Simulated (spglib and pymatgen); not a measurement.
This cell was written in a non-standard basis with a shifted origin.

```
CELL_PARAMETERS angstrom
     -3.57007     4.10888    -6.09049
     -5.95592    -2.11175    -6.86293
     -7.25104     0.24437    -5.86472
ATOMIC_POSITIONS crystal
  C  0.22604 0.16781 0.74957
  C  0.72604 0.66781 0.24957
  Cr 0.03792 0.94875 0.90675
  Cr 0.93287 0.24906 0.41716
  Cr 0.41416 0.38687 0.59239
  Cr 0.52153 0.83772 0.82850
  Cr 0.93055 0.49790 0.67064
  Cr 0.51921 0.08656 0.08198
  Ge 0.45566 0.65762 0.78014
  Ge 0.99642 0.67800 0.71900
```

Task: Reduce this cell to its standard setting and name the space group.

Result: Orthorhombic, point group mmm, Pearson symbol oS20; the primitive cell holds 10 atoms. Sites, in one of the equivalent choices of origin:

Space group Cmcm (No. 63); a = 2.868 Å, b = 10.291 Å, c = 7.648 Å, α = β = γ = 90.00°

```tsv
atom	site	symmetry	x	y	z
Cr	8f	m..	0.0000	0.1256	0.5443
Cr	4c	m2m	0.0000	0.5309	0.2500
Ge	4c	m2m	0.0000	0.2398	0.2500
C	4b	2/m..	0.0000	0.5000	0.0000
```

Structure: Materials Project mp-29804, relaxed with DFT. By spglib and pymatgen, symprec 0.01 Å.
